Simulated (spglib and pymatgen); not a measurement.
```cif
data_Li2Pb6
_chemical_formula_sum 'Li2 Pb6'
_space_group_name_H-M_alt 'I4/mmm'
_space_group_IT_number 139
_space_group_name_Hall '-I 4 2'
_cell_length_a 4.78031
_cell_length_b 4.78031
_cell_length_c 9.78119
_cell_angle_alpha 90.000
_cell_angle_beta 90.000
_cell_angle_gamma 90.000
loop_
_atom_site_label
_atom_site_type_symbol
_atom_site_symmetry_multiplicity
_atom_site_Wyckoff_symbol
_atom_site_fract_x
_atom_site_fract_y
_atom_site_fract_z
_atom_site_occupancy
Li1 Li 2 a 0.00000 0.00000 0.00000 1
Pb1 Pb 4 d 0.00000 0.50000 0.25000 1
Pb2 Pb 2 b 0.00000 0.00000 0.50000 1
```

Question: Do the factor-group analysis of the Γ-point phonons.

Answer: Point group 4/mmm, 4 atoms in the primitive cell, 12 modes. Γ = B1g + Eg + 3A2u + 3Eu. Acoustic: A2u + Eu. IR active: 2A2u + 2Eu. Raman active: B1g + Eg. Silent: none. (Labels as in phonopy's character tables, standard setting.)

The structure is the DFT-relaxed one (GGA, GGA+U or r2SCAN) of Materials Project entry mp-1185275. Worked out with spglib and pymatgen to 0.01 Å.
